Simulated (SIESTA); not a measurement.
Band structure of TaB2Mo (P1, 4 atoms in the cell).

```xyz
4
Lattice="3.1221 0.0000 0.0000 0.0000 1.6116 4.2845 0.0000 -1.6116 4.2845" Properties=species:S:1:pos:R:3 pbc="T T T"
Ta    -0.0717     0.0476     1.2140
B      1.5987    -0.0027     4.7259
B      0.0483     0.0384     3.7761
Mo     1.5467    -0.0833     7.4218
```

Method: LDA PW92, numerical atomic orbitals TZP, PseudoDojo LDA standard norm-conserving potentials (rewritten from UPF to PSML) (SIESTA).

Settings: XC.functional = LDA; XC.authors = PW92; potentials = PseudoDojo LDA standard; PAO.BasisSize = TZP; PAO.EnergyShift = 0.005 Ry; MeshCutoff = 350 Ry; kgrid.MonkhorstPack = 7 7 7; OccupationFunction = FD; ElectronicTemperature = 0.1 eV; MaxSCFIterations = 150; SCF.Mixer.Method = Pulay; SCF.Mixer.Weight = 0.25; SCF.Mixer.History = 6; SCF.DM.Tolerance = 1.0E-04.

The starting cell comes from a database of computed structures (which also holds hypothetical and non-ambient phases and stackings), without a prior relaxation at this level. Its atoms were displaced at random from the sites of space group no. 38. Spin-orbit coupling is off. Spin polarisation is off. Values carry the incompleteness of an atom-centred basis.

Levels in eV from the Fermi level, bands 13 to 18:
```tsv
point	13	14	15	16	17	18
Γ	-4.08	-3.64	-1.90	-0.39	-0.24	0.45
X	-4.35	-3.04	-1.39	-1.34	-0.76	-0.23
S	-4.09	-3.64	-2.10	-1.15	0.07	0.35
R	-4.33	-4.13	-2.15	-2.07	1.48	2.25
A	-4.07	-3.98	-1.95	-1.80	1.24	2.16
Z	-4.31	-4.30	-3.14	-2.35	1.78	2.19
Y	-4.19	-3.95	-2.87	-0.24	0.63	0.87
X1	-4.35	-3.04	-1.39	-1.34	-0.76	-0.23
A1	-4.07	-3.98	-1.95	-1.80	1.24	2.16
T	-3.64	-3.27	-2.74	-2.35	-0.77	0.36
```

Bands cross the Fermi level along this path, so the cell is metallic at this level.

Higher empty bands are left out: an atom-centred basis made for the valence describes them poorly.
